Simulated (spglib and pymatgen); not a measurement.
```cif
data_Fe24Ge20
_chemical_formula_sum 'Fe24 Ge20'
_space_group_name_H-M_alt 'C2/m'
_space_group_IT_number 12
_space_group_name_Hall '-C 2y'
_cell_length_a 9.88730
_cell_length_b 7.81571
_cell_length_c 7.79789
_cell_angle_alpha 90.000
_cell_angle_beta 109.673
_cell_angle_gamma 90.000
loop_
_atom_site_label
_atom_site_type_symbol
_atom_site_symmetry_multiplicity
_atom_site_Wyckoff_symbol
_atom_site_fract_x
_atom_site_fract_y
_atom_site_fract_z
_atom_site_occupancy
Fe1 Fe 4 i 0.12370 0.00000 0.01730 1
Fe2 Fe 8 j 0.28410 0.26030 0.17550 1
Fe3 Fe 4 i 0.07870 0.50000 0.27880 1
Fe4 Fe 4 h 0.50000 0.24770 0.50000 1
Fe5 Fe 4 f 0.25000 0.25000 0.50000 1
Ge1 Ge 4 i 0.34360 0.00000 0.37260 1
Ge2 Ge 4 i 0.36420 0.00000 0.00600 1
Ge3 Ge 8 j 0.04490 0.19780 0.21270 1
Ge4 Ge 4 i 0.14940 0.00000 0.60070 1
```

**Question.** List the strongest reflections for Ag Kα radiation (λ = 0.560885 Å).

**Answer.** Simulated powder pattern, Ag Kα, λ = 0.560885 Å (kinematic, ideal powder, no thermal factors, no anomalous dispersion; the 30 strongest lines at most, above 1 %, up to 2θ = 30°):

```csv
2θ (°),I/Imax (%),hkl
12.03,16,(022)
12.32,8.7,(-2 2 2)
12.47,6.8,(221)
12.64,11,(-2 0 3)
12.84,18,(130)
12.87,13,(202)
13.03,13,(-4 0 1)
14.89,13,(-1 3 2)
15.10,9.9,(-2 2 3)
15.30,8.4,(222)
15.54,100,(023)
15.57,44,(-4 0 3)
15.80,7.0,(-3 3 1)
15.88,30,(401)
15.97,45,(-4 2 2)
16.12,79,(420)
16.50,52,(040)
16.57,7.5,(-2 0 4)
17.65,7.3,(331)
18.53,11,(-3 3 3)+(-2 2 4)
22.16,6.9,(403)
22.76,20,(-4 4 3)+(134)
22.98,12,(441)
26.24,15,(-8 0 2)
26.77,6.6,(-4 2 6)
27.23,6.7,(424)
27.76,8.3,(443)+(315)
28.23,8.8,(063)
28.48,6.8,(-4 6 2)
28.57,8.7,(460)
```

Structure: Materials Project mp-636946, relaxed with DFT. By spglib and pymatgen, symprec 0.01 Å.
